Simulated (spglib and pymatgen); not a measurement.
Total pair distribution g(r) of the ideal crystal, all pairs weighted alike, broadened by a Gaussian of σ = 0.08 Å:

(r (Å), g(r)): (2.5, 0.00); (2.6, 0.02); (2.7, 0.38); (2.8, 1.86); (2.9, 2.96); (3.0, 2.70); (3.1, 1.92); (3.2, 0.67); (3.3, 0.83); (3.4, 2.62); (3.5, 3.28); (3.6, 2.22); (3.7, 1.21); (3.8, 0.53); (3.9, 0.46); (4.0, 0.43); (4.1, 0.69); (4.2, 0.61); (4.3, 0.30); (4.4, 0.51); (4.5, 0.72); (4.6, 0.71); (4.7, 0.45); (4.8, 0.71); (4.9, 1.19); (5.0, 1.00); (5.1, 0.60); (5.2, 0.95); (5.3, 1.01); (5.4, 0.51); (5.5, 0.60); (5.6, 1.64); (5.7, 1.77); (5.8, 1.28); (5.9, 1.19); (6.0, 1.28)

Problem. To which candidate does the pair distribution belong?
(A) Tm2Au, Pnma (No. 62), a = 6.9847 Å, b = 4.8686 Å, c = 8.7357 Å, α = β = γ = 90.00°
(B) TmMg, Pm-3m (No. 221), a = b = c = 3.7470 Å, α = β = γ = 90.00°
(C) TmN, Fm-3m (No. 225), a = b = c = 4.7856 Å, α = β = γ = 90.00°
(D) TmAs, Fm-3m (No. 225), a = b = c = 5.7260 Å, α = β = γ = 90.00°

Solution. A, Tm2Au, Pnma (No. 62), a = 6.9847 Å, b = 4.8686 Å, c = 8.7357 Å, α = β = γ = 90.00°

Other candidates: TmAs, DFT-relaxed, Materials Project mp-1101; TmN, DFT-relaxed, Materials Project mp-1975; TmMg, DFT-relaxed, Materials Project mp-1505.

The structure is the DFT-relaxed one (GGA, GGA+U or r2SCAN) of Materials Project entry mp-1095690. Worked out with spglib and pymatgen to 0.01 Å.
